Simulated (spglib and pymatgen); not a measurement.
```
CELL_PARAMETERS angstrom
      6.99489    -3.60239     0.00000
      6.99489     3.60239     0.00000
     -5.67678     0.00000     8.31795
ATOMIC_POSITIONS crystal
  Rb 0.18883 0.18883 0.81905
  Rb 0.81117 0.81117 0.18095
  Rb 0.41245 0.41245 0.62916
  Rb 0.58755 0.58755 0.37084
  Ge 0.11956 0.11956 0.18490
  Ge 0.88044 0.88044 0.81510
  Se 0.70111 0.70111 0.77526
  Se 0.29889 0.29889 0.22474
  Se 0.24824 0.75176 0.00000
  Se 0.75176 0.24824 0.00000
  Se 0.11239 0.11239 0.40765
  Se 0.88761 0.88761 0.59235
```

**Question.** Give it as an XYZ file.

**Answer.** 
```xyz
12
Lattice="6.9949 -3.6024 0.0000 6.9949 3.6024 0.0000 -5.6768 0.0000 8.3180" Properties=species:S:1:pos:R:3 pbc="T T T"
Rb    -2.0079     0.0000     6.8128
Rb    10.3209     0.0000     1.5051
Rb     2.1985     0.0000     5.2333
Rb     6.1145     0.0000     3.0846
Ge     0.6230     0.0000     1.5380
Ge     7.6900     0.0000     6.7800
Se     5.4074     0.0000     6.4486
Se     2.9056     0.0000     1.8694
Se     6.9949     1.8139     0.0000
Se     6.9949    -1.8139     0.0000
Se    -0.7418     0.0000     3.3908
Se     9.0548     0.0000     4.9271
```

Coordinates from mp-9794 of the Materials Project (computed, not measured). Analysis: spglib and pymatgen, 0.01 Å.
